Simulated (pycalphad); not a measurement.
Phase fractions of Mg-0.96Cu-0.83Zn (at.%)

Computed with pycalphad from the COST 507 light-alloy database (1999), at 1 atm. The database dates from 1999; later assessments differ in places, in temperatures and in the compounds included. Amounts are mole fractions of atoms. Kinetics are ignored, which matters at the lower temperatures.

| T (K) | liquid | hcp | CUMG2 | LAVES_C15 |
|---|---|---|---|---|
| 925 | 1.000 | - | - | - |
| 900 | 0.618 | 0.382 | - | - |
| 875 | 0.283 | 0.717 | - | - |
| 850 | 0.180 | 0.820 | - | - |
| 825 | 0.132 | 0.868 | - | - |
| 800 | 0.104 | 0.896 | - | - |
| 775 | 0.086 | 0.914 | - | - |
| 750 | 0.074 | 0.926 | - | - |
| 725 | 0.065 | 0.935 | - | - |
| 700 | - | 0.972 | 0.016 | 0.011 |
| 675 | - | 0.972 | 0.015 | 0.013 |
| 650 | - | 0.972 | 0.014 | 0.014 |
| 625 | - | 0.972 | 0.013 | 0.015 |
| 600 | - | 0.971 | 0.012 | 0.016 |
| 575 | - | 0.971 | 0.012 | 0.017 |
| 550 | - | 0.971 | 0.011 | 0.018 |
| 525 | - | 0.971 | 0.010 | 0.019 |
| 500 | - | 0.970 | 0.010 | 0.020 |
| 475 | - | 0.970 | 0.009 | 0.021 |
| 450 | - | 0.970 | 0.009 | 0.021 |
| 425 | - | 0.970 | 0.009 | 0.021 |
| 400 | - | 0.970 | 0.009 | 0.022 |
| 375 | - | 0.969 | 0.009 | 0.022 |
| 350 | - | 0.969 | 0.009 | 0.022 |

Database names, with the compositions (at.%) that they take in these runs: CUMG2: Mg 67 Cu 33; LAVES_C15: Zn 32-36 Mg 33 Cu 30-34.
